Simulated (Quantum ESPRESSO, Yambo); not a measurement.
# HfS2 (1T monolayer): G0W0 in Yambo against the screening cutoff, part 2 of 2

How does the gap of HfS2 (1T monolayer) converge in the screening cutoff?

Yambo 5.3.0; PBE and many-body steps on it, plane waves. Known limits of the many-body steps: not at the basis limit; no spin-orbit coupling.

So far. Step 2 (1.25 Ha): The gap on the mesh goes from 1.35 eV to 2.83 eV, a correction of +1.48 eV. Step 3 (2 Ha): Against the run before, the gap moves by +0.074 eV.

### 4. 4 Ha

Level of this step: G0W0 on PBE, plane waves, norm-conserving pseudopotentials (Yambo).

File gw9.in:

```
HF_and_locXC
gw0
dyson
ppa
em1d
rim_cut
rim_w
RandQpts= 3000000
RandGvec= 100 RL
CUTGeo= "slab z"
RandGvecW= 9 RL
EXXRLvcs= 50 Ry
VXCRLvcs= 200 Ry
Chimod= "HARTREE"
% BndsRnXp
 1 | 102 |
%
NGsBlkXp= 8 Ry
% LongDrXp
 1 | 1 | 0 |
%
% GbndRnge
 1 | 102 |
%
DysSolver= "n"
ExtendOut
PPAPntXp= 27.21138 eV
% QPkrange
 1 | 1 | 11 | 14 |
 4 | 4 | 11 | 14 |
%
```

Run with:

```sh
$ OMP_NUM_THREADS=2 mpirun -n 4 yambo -F gw9.in -J gw9 -C gw9 > gw9.log
```

Output:

```text
 Yambo, version 5.3.0

 [02] CORE Variables Setup
 =========================

  [... cell, symmetries and grids as in the set-up ...]

  [02.05] Energies & Occupations
  ==============================

  [X] === General ===
  [X] Electronic Temperature                        :  0.000000  0.000000 [eV K]
  [X] Bosonic    Temperature                        :  0.000000  0.000000 [eV K]
  [X] Finite Temperature mode                       : no
  [X] El. density                                   :  0.12974E+24 [cm-3]
[...]
QP @ state[ 1 ] b range                          :  11  14
  QP @ state[ 2 ] K range                          :   4   4
  QP @ state[ 2 ] b range                          :  11  14
  GF energies kind                                 : Perdew, Burke & Ernzerhof(X)+Perdew, Burke & Ernzerhof(C)
  GF WF`s kind                                     : Perdew, Burke & Ernzerhof(X)+Perdew, Burke & Ernzerhof(C)
  Xs energies kind                                 : Perdew, Burke & Ernzerhof(X)+Perdew, Burke & Ernzerhof(C)
  Xs WF`s kind                                     : Perdew, Burke & Ernzerhof(X)+Perdew, Burke & Ernzerhof(C)

 [14] Game Over & Game summary
```

This step gave:

```yaml
g0w0_gap_on_the_points_computed: 2.994 eV
starting_gap_on_the_mesh: 1.346 eV
k_of_the_valence_top: 0, 0, 0
k_of_the_conduction_bottom: 0, -0.5, 0
least_direct_g0w0_gap_on_the_computed_points: 4.006 eV
```

Against the run before, the gap moves by +0.090 eV.

### 5. 5 Ha

gw10.in, as its differences from gw9.in of step 4:

```diff
@@ -17,3 +17,3 @@
 %
-NGsBlkXp= 8 Ry
+NGsBlkXp= 10 Ry
 % LongDrXp
```

Run with:

```sh
$ OMP_NUM_THREADS=2 mpirun -n 4 yambo -F gw10.in -J gw10 -C gw10 > gw10.log
```

Output:

```text
 Yambo, version 5.3.0

 [02] CORE Variables Setup
 =========================

  [... cell, symmetries and grids as in the set-up ...]

  [02.05] Energies & Occupations
  ==============================

  [X] === General ===
  [X] Electronic Temperature                        :  0.000000  0.000000 [eV K]
  [X] Bosonic    Temperature                        :  0.000000  0.000000 [eV K]
  [X] Finite Temperature mode                       : no
  [X] El. density                                   :  0.12974E+24 [cm-3]
[...]
QP @ state[ 1 ] b range                          :  11  14
  QP @ state[ 2 ] K range                          :   4   4
  QP @ state[ 2 ] b range                          :  11  14
  GF energies kind                                 : Perdew, Burke & Ernzerhof(X)+Perdew, Burke & Ernzerhof(C)
  GF WF`s kind                                     : Perdew, Burke & Ernzerhof(X)+Perdew, Burke & Ernzerhof(C)
  Xs energies kind                                 : Perdew, Burke & Ernzerhof(X)+Perdew, Burke & Ernzerhof(C)
  Xs WF`s kind                                     : Perdew, Burke & Ernzerhof(X)+Perdew, Burke & Ernzerhof(C)

 [14] Game Over & Game summary
```

This step gave:

| Property | Result |
| --- | --- |
| G0W0 gap on the points computed | 3.004 eV |
| starting gap on the mesh | 1.346 eV |
| k of the valence top | 0, 0, 0 |
| k of the conduction bottom | 0, -0.5, 0 |
| least direct G0W0 gap on the computed points | 4.019 eV |

Against the run before, the gap moves by +0.010 eV.

### 6. 6.25 Ha

gw11.in, as its differences from gw10.in of step 5:

```diff
@@ -17,3 +17,3 @@
 %
-NGsBlkXp= 10 Ry
+NGsBlkXp= 12.5 Ry
 % LongDrXp
```

Run with:

```sh
$ OMP_NUM_THREADS=2 mpirun -n 4 yambo -F gw11.in -J gw11 -C gw11 > gw11.log
```

Output:

```text
 Yambo, version 5.3.0

 [02] CORE Variables Setup
 =========================

  [... cell, symmetries and grids as in the set-up ...]

  [02.05] Energies & Occupations
  ==============================

  [X] === General ===
  [X] Electronic Temperature                        :  0.000000  0.000000 [eV K]
  [X] Bosonic    Temperature                        :  0.000000  0.000000 [eV K]
  [X] Finite Temperature mode                       : no
  [X] El. density                                   :  0.12974E+24 [cm-3]
[...]
QP @ state[ 1 ] b range                          :  11  14
  QP @ state[ 2 ] K range                          :   4   4
  QP @ state[ 2 ] b range                          :  11  14
  GF energies kind                                 : Perdew, Burke & Ernzerhof(X)+Perdew, Burke & Ernzerhof(C)
  GF WF`s kind                                     : Perdew, Burke & Ernzerhof(X)+Perdew, Burke & Ernzerhof(C)
  Xs energies kind                                 : Perdew, Burke & Ernzerhof(X)+Perdew, Burke & Ernzerhof(C)
  Xs WF`s kind                                     : Perdew, Burke & Ernzerhof(X)+Perdew, Burke & Ernzerhof(C)

 [14] Game Over & Game summary
```

This step gave:

- G0W0 gap on the points computed: 3.009 eV
- starting gap on the mesh: 1.346 eV
- k of the valence top: 0, 0, 0
- k of the conduction bottom: 0, -0.5, 0
- least direct G0W0 gap on the computed points: 4.026 eV

Against the run before, the gap moves by +0.005 eV.

### 7. The runs together

| run | mesh | bands | screening cutoff (eV) | DFT gap (eV) | gap on the mesh (eV) | direct (eV) |
| --- | --- | --- | --- | --- | --- | --- |
| 1.25 Ha | 6×6×1 | 102 | 34 | 1.346 | 2.831 | 3.853 |
| 2 Ha | 6×6×1 | 102 | 54.4 | 1.346 | 2.904 | 3.905 |
| 4 Ha | 6×6×1 | 102 | 108.8 | 1.346 | 2.994 | 4.006 |
| 5 Ha | 6×6×1 | 102 | 136.1 | 1.346 | 3.004 | 4.019 |
| 6.25 Ha | 6×6×1 | 102 | 170.1 | 1.346 | 3.009 | 4.026 |

### 8. Results

```
1.25 Ha      : 2.831 eV
2 Ha         : 2.904 eV
4 Ha         : 2.994 eV
5 Ha         : 3.004 eV
6.25 Ha      : 3.009 eV
known limits : not at the basis limit; no spin-orbit coupling
```

In words: The setting moved: screening cutoff. From 1.25 Ha to 6.25 Ha the gap moves by +0.18 eV. It holds to 0.03 eV from 4 Ha on. Bands and screening cutoff are coupled, so a series along one setting does not show full convergence. Bands and cutoff are finite, so the gap is not at the basis limit. The miss can reach some tenths of an eV and take either sign; the mesh is an error of its own. In the G0W0 runs levels were corrected at 2 k points alone, so a gap called «on the mesh» is the least over those, and an edge elsewhere would be missed. The many-body steps are scalar-relativistic: spin-orbit coupling is not in them.

[Paths, hosts, dates, memory and timing lines, banners, echoed tables and standing remarks are left out of the program output.]

[Logs are printed without paths, hosts, clocks, repeated set-up lines and the standing remarks that a program may print on its own settings, such as how far it seeks lower states.]

[Runs of the session that timed out or met a known fault of the program may be left out.]

[Hosts, paths, dates, database ids (printed as entryN), source tags and the programs' standing remarks are cut or masked in the printed files.]

[This study's Quantum ESPRESSO runs used version 7.5.]
